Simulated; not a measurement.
**Whose spectrum is this?**

Method: r2SCAN, independent particles, without spin-orbit coupling, line width 0.1 eV (Gaussian); metals get a typed carrier damping. The response is along the first axis of the cell.

```csv
E (eV),Im ε
0.00,0.00
0.50,0.00
1.00,0.00
1.50,0.00
2.00,0.00
2.50,0.00
3.00,0.00
3.50,0.52
4.00,10.38
4.50,6.73
5.00,2.89
5.50,2.05
6.00,2.30
6.50,3.13
7.00,4.10
7.50,6.55
8.00,7.82
```

**Question.** To which candidate does it belong?
A. NaTcO4 (I4_1/a)
B. NaZnH3 (Pm-3m)
C. Ga2O3 (C2/m)

**Answer.** A. NaTcO4 (I4_1/a): least direct gap 3.16 eV, ε∞ = 4.76 along the first axis, strongest peak along the first axis at 4.04 eV. The others: NaZnH3 (Pm-3m), a metal, with a Drude term, main peak of the conductivity above 1 eV at 4.42 eV; Ga2O3 (C2/m), least direct gap 3.12 eV, ε∞ = 3.68 along the first axis, strongest peak along the first axis at 10.34 eV.

Cells made by substitution are models, which may or may not match a known phase.

Measured cost of this study's runs, whether or not they are used above, on shared hosts:

| run | level | formula | atoms | k-mesh | cutoff | dense mesh | hardware | wall time |
| --- | --- | --- | --- | --- | --- | --- | --- | --- |
| SCF and bands | PBE | NaTcO4 | 12 | 6×6×6 | 500 eV | – | 4 threads of AMD EPYC 7R13 (Zen 3) | 16 s |
| SCF and optical response | r2SCAN | NaTcO4 | 12 | 6×6×6 | 500 eV | 6×6×6 | 4 threads of AMD EPYC 7R13 (Zen 3) | 2.3 min |
| cell relaxation | PBE | NaZnH3 | 5 | 6×6×6 | 420 eV | – | 2 threads of Intel Xeon Platinum 8259CL at 2.50GHz (Skylake/Cascade Lake) | 5.3 s |
| SCF and bands | PBE | NaZnH3 | 5 | 6×6×6 | 420 eV | – | 2 threads of Intel Xeon Platinum 8259CL at 2.50GHz (Skylake/Cascade Lake) | 2 s |
| SCF and optical response | r2SCAN | NaZnH3 | 5 | 8×8×8 | 500 eV | 10×10×10 | 2 threads of Intel Xeon Platinum 8259CL at 2.50GHz (Skylake/Cascade Lake) | 80 s |
| SCF and bands | PBE | Ga2O3 | 10 | 8×8×4 | 420 eV | – | 4 threads of Arm Neoverse V1 | 13 s |
| SCF and optical response | r2SCAN | Ga2O3 | 10 | 8×8×4 | 500 eV | 8×8×6 | 4 threads of Arm Neoverse V1 | 4.9 min |

[Logs are printed without paths, hosts, clocks, repeated set-up lines and the standing remarks that a program may print on its own settings, such as how far it seeks lower states.]
